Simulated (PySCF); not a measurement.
Gas-phase reaction: BHCl₂ + HCl ⇌ BH₂Cl + 2 Cl

Computed with PySCF and rigid-rotor harmonic-oscillator thermochemistry at 1 bar. † marks an energy on the PBE0/def2-TZVP geometry and frequencies; other levels use their own. MP2 and CCSD(T) freeze the core. Open shells (unrestricted): Cl (multiplicity 2, electronic degeneracy 6); the rest are closed-shell singlets. Spin-orbit splitting is ignored; it lowers the true energy and changes the entropy of Cl. BH₂Cl: computed as isolated molecules; such fragments, hydroxides, amides, oligomers or adducts are transient or little studied in the gas. MP2 isn't extrapolated to the basis-set limit; its ΔH°(298 K) is 491.1 kJ in def2-SVP and 524.6 kJ in def2-TZVPP. CCSD(T) isn't extrapolated to the basis-set limit; its ΔH°(298 K) is 468.2 kJ in def2-SVP and 491.6 kJ in def2-TZVPP. The harmonic model lacks anharmonicity and excited electronic states, which grow with temperature; levels with a mode under 35 cm⁻¹ are left out.

ΔH° and ΔS° at 298 K: CCSD(T)/def2-TZVPP† 492 kJ, 116 J/K; MP2/def2-SVP† 491 kJ, 116 J/K; PBE/def2-SVP 530 kJ, 116 J/K; PBE/def2-TZVP† 526 kJ, 116 J/K; PBE0/def2-SVP† 511 kJ, 116 J/K.

Problem. With the heat capacities included, give log10 K (1 bar) at 500, 600, 800, 1600, 2500 K from CCSD(T)/def2-TZVPP†, MP2/def2-SVP†, PBE/def2-SVP, PBE/def2-TZVP†, PBE0/def2-SVP†.

Solution. 
```
T (K)  CCSD(T)/def2-TZVPP†  MP2/def2-SVP†  PBE/def2-SVP  PBE/def2-TZVP†  PBE0/def2-SVP†
-----  -------------------  -------------  ------------  --------------  --------------
500                  -45.3          -45.2         -49.3           -48.9           -47.3
600                  -36.7          -36.7         -40.1           -39.7           -38.4
800                  -26.0          -26.0         -28.5           -28.2           -27.2
1600                  -9.8           -9.8         -11.1           -11.0           -10.5
2500                  -4.0           -4.0          -4.8            -4.7            -4.4
```
